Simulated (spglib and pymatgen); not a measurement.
# TmGaPd in Pnma

Space group Pnma (No. 62); a = 6.8229 Å, b = 4.4098 Å, c = 7.5318 Å, α = 90.00°, β = 90.00°, γ = 90.00°

```tsv
atom	site	symmetry	x	y	z
Tm	4c	.m.	0.4845	0.2500	0.2004
Ga	4c	.m.	0.1786	0.7500	0.0769
Pd	4c	.m.	0.2194	0.2500	0.9050
```

**Question.** How many optical modes are there at Γ, of which symmetry, and which show in IR and Raman spectra?

**Answer.** Point group mmm, 12 atoms in the primitive cell, 36 modes. Γ = 6Ag + 3B1g + 6B2g + 3B3g + 3Au + 6B1u + 3B2u + 6B3u. Acoustic: B1u + B2u + B3u. IR active: 5B1u + 2B2u + 5B3u. Raman active: 6Ag + 3B1g + 6B2g + 3B3g. Silent: 3Au. (Labels as in phonopy's character tables, standard setting.)

Structure: Materials Project mp-1103022, relaxed with DFT. (spglib and pymatgen; tolerance 0.01 Å.)
